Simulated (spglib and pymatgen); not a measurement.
```cif
data_Ca2Li4O14Ta4
_chemical_formula_sum 'Li4 Ca2 Ta4 O14'
_space_group_name_H-M_alt 'I4/mmm'
_space_group_IT_number 139
_space_group_name_Hall '-I 4 2'
_cell_length_a 3.95510
_cell_length_b 3.95510
_cell_length_c 18.61875
_cell_angle_alpha 90.000
_cell_angle_beta 90.000
_cell_angle_gamma 90.000
loop_
_atom_site_label
_atom_site_type_symbol
_atom_site_symmetry_multiplicity
_atom_site_Wyckoff_symbol
_atom_site_fract_x
_atom_site_fract_y
_atom_site_fract_z
_atom_site_occupancy
Li1 Li 4 d 0.00000 0.50000 0.25000 1
Ca1 Ca 2 a 0.00000 0.00000 0.00000 1
Ta1 Ta 4 e 0.00000 0.00000 0.38853 1
O1 O 8 g 0.00000 0.50000 0.09965 1
O2 O 4 e 0.00000 0.00000 0.28619 1
O3 O 2 b 0.00000 0.00000 0.50000 1
```

What layers does a cut along (100) meet, and what is the surface unit cell?

Surface mesh 3.955 Å × 18.619 Å, angle 90.0°, area 73.64 Å². The stacking repeats (up to a lateral shift) every 1.978 Å. Layers (atoms within 0.1 Å grouped), per mesh:

```csv
layer,height (Å),atoms,formal charge,gap to next (Å)
1,0.00,Ca Li2 O7 Ta2,0,1.98
```

With formal charges Li +1, Ca +2, Ta +5, O -2: every layer is neutral, Tasker type I (non-polar).

The structure is the DFT-relaxed one (GGA, GGA+U or r2SCAN) of Materials Project entry mp-557861. (spglib and pymatgen; tolerance 0.01 Å.)
